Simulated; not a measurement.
Converging shifted k-point meshes: CsCl (P4mm, 2 atoms in the cell)

```
CELL_PARAMETERS angstrom
      4.14060     0.00000     0.00000
      0.00000     4.14060     0.00000
      0.00000     0.00000     4.14060
ATOMIC_POSITIONS crystal
  Cs 0.00000 0.00000 0.01208
  Cl 0.50000 0.50000 0.50000
```

Method of the run: PBE (plane waves, PAW).

Base settings: basis.ecutwfc = 30.9 Ry; kpoints.mp_grid.grid = 6 6 6; hamiltonian.xc = pbe; hamiltonian.pseudopotentials = {kind: paw} (the program's default PAW files); scf.occupations.method = fermi_dirac; scf.occupations.width = 0.0015 Ry.

In this ladder: kpoints.mp_grid.shift = 0.5 0.5 0.5.

Shifted meshes do not hold Γ, so a gap read on them misses any band edge there.

Only quantities that move along the ladder and can be compared are tabulated.

The count of work is k-points × plane waves × bands × iterations; it is no time. 

The starting cell has typed, rounded lattice constants, without a prior relaxation at this level. Its lattice was rescaled by up to half a per cent. One atom was moved a little off its site on purpose. The program's pressure includes its estimate of the finite-basis (Pulay) stress.

| kpoints.mp_grid.grid | free energy less the last step's (meV/atom) | pressure (GPa) | largest difference of a force vector from the last step's (eV/Å) | gap on the mesh (eV) | count of work / last |
|---|---|---|---|---|---|
| 2 2 2 | -45.62 | 0.21 | 0.011 | 7.998 | 0.0025 |
| 3 3 3 | -2.54 | 0.74 | 0.001 | 6.696 | 0.015 |
| 4 4 4 | -0.20 | 0.77 | 0.000 | 6.207 | 0.015 |
| 5 5 5 | -0.02 | 0.78 | 0.000 | 5.928 | 0.044 |
| 6 6 6 | 0.00 | 0.78 | 0.000 | 5.735 | 0.044 |
| 7 7 7 | 0.00 | 0.78 | 0.000 | 5.607 | 0.099 |
| 8 8 8 | 0.00 | 0.78 | 0.000 | 5.520 | 0.099 |
| 9 9 9 | 0.00 | 0.78 | 0.000 | 5.459 | 0.19 |
| 10 10 10 | 0.00 | 0.78 | 0.000 | 5.414 | 0.19 |
| 12 12 12 | 0.00 | 0.78 | 0.000 | 5.355 | 0.31 |
| 13 13 13 | 0.00 | 0.78 | 0.000 | 5.334 | 0.48 |
| 14 14 14 | 0.00 | 0.78 | 0.000 | 5.318 | 0.48 |
| 16 16 16 | 0.00 | 0.78 | 0.000 | 5.294 | 0.71 |
| 17 17 17 | 0.00 | 0.78 | 0.000 | 5.285 | 1.0 |

Coarsest kpoints.mp_grid.grid that holds the pressure within 0.05 GPa of the last step, with all finer ones: 3 3 3, at 0.015 of the last step's count of work; the step before is off by 0.57 GPa.

Coarsest kpoints.mp_grid.grid that holds the forces within 0.005 eV/Å of the last step, with all finer ones: 3 3 3, at 0.015 of the last step's count of work; the step before is off by 0.011 eV/Å.

Keys are those of the program.
